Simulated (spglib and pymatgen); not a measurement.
Space group Pnma (No. 62); a = 5.3990 Å, b = 7.5715 Å, c = 5.3334 Å, α = 90.00°, β = 90.00°, γ = 90.00°

```csv
atom,site,symmetry,x,y,z
Ca,4c,.m.,0.0438,0.2500,0.9918
Mn,4b,-1,0.0000,0.0000,0.5000
O,4c,.m.,0.4815,0.2500,0.0777
O,8d,1,0.2080,0.5401,0.2060
```

Question: Generate every atomic position in the conventional cell.

Answer: 20 atoms, in fractional coordinates:

| atom | x | y | z |
|---|---|---|---|
| Ca | 0.0438 | 0.2500 | 0.9918 |
| Ca | 0.4562 | 0.7500 | 0.4918 |
| Ca | 0.5438 | 0.2500 | 0.5082 |
| Ca | 0.9562 | 0.7500 | 0.0082 |
| Mn | 0.0000 | 0.0000 | 0.5000 |
| Mn | 0.0000 | 0.5000 | 0.5000 |
| Mn | 0.5000 | 0.0000 | 0.0000 |
| Mn | 0.5000 | 0.5000 | 0.0000 |
| O | 0.0185 | 0.7500 | 0.5777 |
| O | 0.4815 | 0.2500 | 0.0777 |
| O | 0.5185 | 0.7500 | 0.9223 |
| O | 0.9815 | 0.2500 | 0.4223 |
| O | 0.2080 | 0.5401 | 0.2060 |
| O | 0.2080 | 0.9599 | 0.2060 |
| O | 0.2920 | 0.0401 | 0.7060 |
| O | 0.2920 | 0.4599 | 0.7060 |
| O | 0.7080 | 0.5401 | 0.2940 |
| O | 0.7080 | 0.9599 | 0.2940 |
| O | 0.7920 | 0.0401 | 0.7940 |
| O | 0.7920 | 0.4599 | 0.7940 |

Coordinates from mp-19201 of the Materials Project (computed, not measured). By spglib and pymatgen, symprec 0.01 Å.
